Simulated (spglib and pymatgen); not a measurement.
**Tb$_{2}$ZnSb$_{4}$: a form to analyse**

Tb₂ZnSb₄: tetragonal, a = 4.3005 Å, b = 4.3005 Å, c = 9.9831 Å, α = 90.00°, β = 90.00°, γ = 90.00°.

Give the spacings of the planes (3 -2 -1) and (0 1 -1) and the angle between them.

d(3 -2 -1) = 1.184 Å, d(0 1 -1) = 3.950 Å, angle between normals 117.3°; both lie in the zone [111].

Compute d for (131) and (3 2 -1) and their interplanar angle.

d(131) = 1.347 Å, d(3 2 -1) = 1.184 Å, angle between normals 40.5°; both lie in the zone [-5 4 -7].

Give the spacings of the planes (0 3 -1) and (212) and the angle between them.

d(0 3 -1) = 1.419 Å, d(212) = 1.795 Å, angle between normals 68.8°; both lie in the zone [7 -2 -6].

Coordinates from mp-1217675 of the Materials Project (computed, not measured). (spglib and pymatgen; tolerance 0.01 Å.)
